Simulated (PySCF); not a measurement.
Gas-phase reaction: ZrO2 + ZrCl4 + 4 HCl = 2 ZrCl4.H2O

Energies from PySCF, thermal terms from the rigid-rotor harmonic-oscillator model, ideal gas at 1 bar. † marks an energy on the PBE0/def2-TZVP geometry and frequencies. CCSD(T) freezes the core. All species are closed-shell singlets. B3LYP is the form with VWN-RPA correlation. Zr: scalar-relativistic def2 core potential, no spin-orbit coupling. Adducts (ZrCl4.H2O) have no counterpoise correction, and HF, PBE, BLYP, B3LYP and PBE0 lack dispersion. ZrCl4.H2O: computed as isolated molecules; such fragments, hydroxides, amides, oligomers or adducts are transient or little studied in the gas. CCSD(T) isn't extrapolated to the basis-set limit. Warning, large T1 diagnostic: ZrO2 (CCSD(T)/def2-SVP†).

B3LYP/def2-TZVP† gives ΔH°(298 K) = -766 kJ.

Question: What do CCSD(T)/def2-SVP†, PBE/def2-TZVP†, HF/def2-TZVP† give?

Answer: CCSD(T)/def2-SVP†: -853 kJ; PBE/def2-TZVP†: -747 kJ; HF/def2-TZVP†: -902 kJ. For scale, ΔH°(298 K) is -766 kJ at this level, -854 kJ at ωB97M-V/def2-TZVP†, and runs from -1320 to -697 kJ over the 17 levels computed.
